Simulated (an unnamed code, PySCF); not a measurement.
Species: sum formula NaBH$_{3}$ (charge -1, singlet). It need not be the lowest isomer of its formula. 
Structure (B3LYP-D3(BJ)/def2-TZVP (unnamed code) minimum search):
```
B
H 1 1.1993
H 1 1.1993 2 119.51
H 1 1.1993 2 119.51 3 -166.10
Na 1 2.9807 2 94.04 3 96.95
```
Charge -1, spin multiplicity 1.

Wanted: vertical ionisation energy (to the doublet state of charge +0; each state is the SCF solution reached for its spin; the molecule has degenerate orbitals, so one determinant may break the symmetry; for the doublet T1 is 0.063; for the singlet the Hartree-Fock reference is unstable and T1 is 0.091), in eV. Cores are frozen in the correlated levels unless marked. UHF or UKS for open shells. Spin-orbit coupling is left out. Non-relativistic. Anions need diffuse functions: def2-D sets add few. CBS(X,Y): correlation extrapolated as X^-3; Hartree-Fock from the larger set. The bracket is a focal-point correction in the basis named.

| level | program | vertical ionisation energy (eV) |
|---|---|---|
| HF/def2-TZVPPD | unnamed code | -0.15 |
| PBE/def2-TZVPD | unnamed code | 0.89 |
| r2SCAN/def2-TZVPD | unnamed code | 0.65 |
| B3LYP/def2-TZVPD | unnamed code | 0.86 |
| M06-2X/def2-TZVPD | PySCF | 0.73 |
| CAM-B3LYP/def2-TZVPD | unnamed code | 0.73 |
| wB97M-V/def2-TZVPD | unnamed code | 0.71 |
| wB97X-V/def2-TZVPD | unnamed code | 0.60 |
| B2PLYP/def2-TZVPD | unnamed code | 0.73 |
| MP2/CBS(def2-TZVPPD,def2-QZVPPD) | unnamed code | 0.54 |
| RI-MP2/CBS(def2-TZVPPD,def2-QZVPPD) | unnamed code | 0.54 |
| CCSD/def2-SVPD | unnamed code | 0.66 |
| CCSD(T)/def2-TZVPPD | unnamed code | 0.86 |
| RI-MP2/CBS(def2-TZVPPD,def2-QZVPPD)+[CCSD(T)-MP2]/def2-QZVPPD | unnamed code | 0.88 |

For comparison, minus the highest occupied orbital energy (PySCF): -0.86 eV at TPSS/def2-TZVPD, -0.69 eV at TPSSh/def2-TZVPD, -0.87 eV at PBE/def2-TZVPD.
